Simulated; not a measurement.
Breaking the Na1–H2 bond in NaH (multiplicity 1 held). Energies count from the point at 1.882 Å.


Restricted levels (R-, RO-) in cc, def2 and unpolarised 6-31G sets keep to the state of the molecule at rest. Unrestricted levels (U-) break spin symmetry where that is lower. Curves can end on different states.

Correlated levels freeze the cores.

Codes used: unnamed code (Gaussian basis) for Hartree–Fock, density functionals and correlated methods. Values without a source in brackets are computed.

### Question
One of these levels gives 287.8 kJ/mol for the energy at R = 7.528 Å. Which one is it?
(A) R-B3LYP/def2-TZVPP
(B) U-r2SCAN/def2-TZVPP
(C) R-SCS-MP2/def2-TZVPP
(D) U-MP2/def2-TZVPP

### Answer
A, R-B3LYP/def2-TZVPP. The others give 181.1 (U-r2SCAN/def2-TZVPP), 159.4 (U-MP2/def2-TZVPP), 220.1 (R-SCS-MP2/def2-TZVPP)

Doubts at one or more of the structures used: a spin-contaminated determinant (U-r2SCAN/def2-TZVPP, U-MP2/def2-TZVPP); a restricted determinant that unrestricted orbitals would lower (R-B3LYP/def2-TZVPP, R-SCS-MP2/def2-TZVPP).

The program is a quantum-chemistry and plane-wave code.
